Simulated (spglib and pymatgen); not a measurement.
**SmMoClO4: one structure**

Space group C2/m (No. 12); a = 10.4693 Å, b = 7.4762 Å, c = 7.0065 Å, α = γ = 90.00°, β = 106.81°

```csv
atom,site,symmetry,x,y,z
Sm,4i,m,0.2217,0.0000,0.1132
Mo,4i,m,0.1374,0.5000,0.2683
Cl,4i,m,0.0111,0.0000,0.7650
O,8j,1,0.1969,0.3130,0.1512
O,4i,m,0.2932,0.0000,0.4693
O,4i,m,0.4602,0.0000,0.2066
```

### Question
Compute the powder pattern for Cu Kα1 radiation (λ = 1.54056 Å).

### Answer
Simulated powder pattern, Cu Kα1, λ = 1.54056 Å (kinematic, ideal powder, no thermal factors, no anomalous dispersion; the 30 strongest lines at most, above 1 %, up to 2θ = 90°):

```json
[
 {"2θ (°)": "13.19", "I/Imax (%)": "56", "hkl": "(001)"},
 {"2θ (°)": "17.69", "I/Imax (%)": "48", "hkl": "(200)"},
 {"2θ (°)": "18.05", "I/Imax (%)": "7.8", "hkl": "(-1 1 1)"},
 {"2θ (°)": "23.78", "I/Imax (%)": "100", "hkl": "(020)"},
 {"2θ (°)": "25.05", "I/Imax (%)": "53", "hkl": "(201)"},
 {"2θ (°)": "26.56", "I/Imax (%)": "13", "hkl": "(002)"},
 {"2θ (°)": "27.29", "I/Imax (%)": "9.8", "hkl": "(021)"},
 {"2θ (°)": "28.13", "I/Imax (%)": "52", "hkl": "(-1 1 2)"},
 {"2θ (°)": "28.75", "I/Imax (%)": "57", "hkl": "(-3 1 1)"},
 {"2θ (°)": "29.79", "I/Imax (%)": "13", "hkl": "(220)"},
 {"2θ (°)": "32.75", "I/Imax (%)": "11", "hkl": "(112)"},
 {"2θ (°)": "34.09", "I/Imax (%)": "39", "hkl": "(-3 1 2)"},
 {"2θ (°)": "34.81", "I/Imax (%)": "27", "hkl": "(221)"},
 {"2θ (°)": "35.95", "I/Imax (%)": "7.7", "hkl": "(022)"},
 {"2θ (°)": "40.52", "I/Imax (%)": "17", "hkl": "(-1 1 3)"},
 {"2θ (°)": "41.95", "I/Imax (%)": "14", "hkl": "(401)"},
 {"2θ (°)": "44.60", "I/Imax (%)": "21", "hkl": "(-1 3 2)"},
 {"2θ (°)": "44.92", "I/Imax (%)": "26", "hkl": "(-5 1 1)"},
 {"2θ (°)": "45.02", "I/Imax (%)": "23", "hkl": "(-3 3 1)"},
 {"2θ (°)": "45.66", "I/Imax (%)": "20", "hkl": "(113)"},
 {"2θ (°)": "46.89", "I/Imax (%)": "8.7", "hkl": "(510)"},
 {"2θ (°)": "47.84", "I/Imax (%)": "7.3", "hkl": "(132)"},
 {"2θ (°)": "48.68", "I/Imax (%)": "16", "hkl": "(040)"},
 {"2θ (°)": "48.79", "I/Imax (%)": "12", "hkl": "(421)"},
 {"2θ (°)": "48.83", "I/Imax (%)": "16", "hkl": "(-3 3 2)"},
 {"2θ (°)": "55.51", "I/Imax (%)": "9.1", "hkl": "(241)"},
 {"2θ (°)": "57.44", "I/Imax (%)": "14", "hkl": "(-5 3 1)"},
 {"2θ (°)": "58.06", "I/Imax (%)": "12", "hkl": "(133)"},
 {"2θ (°)": "58.17", "I/Imax (%)": "8.7", "hkl": "(-2 2 4)"},
 {"2θ (°)": "64.14", "I/Imax (%)": "9.3", "hkl": "(-6 2 3)+(531)"}
]
```

Structure: Materials Project mp-558997, relaxed with DFT. Worked out with spglib and pymatgen to 0.01 Å.
